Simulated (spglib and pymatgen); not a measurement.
# PrBPt$_{3}$ in P4mm

```cif
data_BPrPt3
_chemical_formula_sum 'Pr1 B1 Pt3'
_space_group_name_H-M_alt 'P4mm'
_space_group_IT_number 99
_space_group_name_Hall 'P 4 -2'
_cell_length_a 4.03625
_cell_length_b 4.03625
_cell_length_c 5.10237
_cell_angle_alpha 90.000
_cell_angle_beta 90.000
_cell_angle_gamma 90.000
loop_
_atom_site_label
_atom_site_type_symbol
_atom_site_symmetry_multiplicity
_atom_site_Wyckoff_symbol
_atom_site_fract_x
_atom_site_fract_y
_atom_site_fract_z
_atom_site_occupancy
Pr1 Pr 1 a 0.00000 0.00000 0.98389 1
B1 B 1 b 0.50000 0.50000 0.68722 1
Pt1 Pt 2 c 0.00000 0.50000 0.50068 1
Pt2 Pt 1 b 0.50000 0.50000 0.10014 1
```

### Question
What layers does a cut along (101) meet, and what is the surface unit cell?

### Answer
Surface mesh 4.036 Å × 6.506 Å, angle 90.0°, area 26.26 Å². The stacking repeats (up to a lateral shift) every 3.166 Å. Layers (atoms within 0.1 Å grouped), per mesh:

| layer | height (Å) | atoms | gap to next (Å) |
|---|---|---|---|
| 1 | 0.03 | Pr Pt | 0.62 |
| 2 | 0.64 | B | 0.99 |
| 3 | 1.64 | Pt | 0.31 |
| 4 | 1.95 | Pt | 1.24 |

Coordinates from mp-11596 of the Materials Project (computed, not measured). Worked out with spglib and pymatgen to 0.01 Å.
